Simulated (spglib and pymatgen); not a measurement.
Film: La2Ge4IrPd3, P4mm (No. 99), a = b = 4.4512 Å, c = 9.9711 Å, α = β = γ = 90.00°.

Substrate: Si, Fd-3m, origin choice 1 (No. 227), a = b = c = 5.4437 Å, α = β = γ = 90.00°; face (001).

Problem. How well do low-index faces of La2Ge4IrPd3 match Si (001)? Give a small common cell within about 3 % in length and 1 % in angle.

Solution. One answer among several that fit: lattice matching after Zur and McGill, cells up to 250 Å², about 3 % in length and 1 % in angle, strain as put on the film; geometry alone, chemistry at the interface ignored.

```csv
film face,film meshes,substrate meshes,area (Å²),side 1 (Å),side 2 (Å),angle (°),strain 1 (%),strain 2 (%)
(001),10,13,192.6,13.88,13.88,90.0,-1.4,-1.4
(100),none,–,–,–,–,–,–,–
(110),none,–,–,–,–,–,–,–
(101),5,16,237.1,10.89,21.77,90.0,-0.3,-2.2
```

Si: Coordinates from mp-149 of the Materials Project (computed, not measured).

The structure is the DFT-relaxed one (GGA, GGA+U or r2SCAN) of Materials Project entry mp-1223521. Worked out with spglib and pymatgen to 0.01 Å.
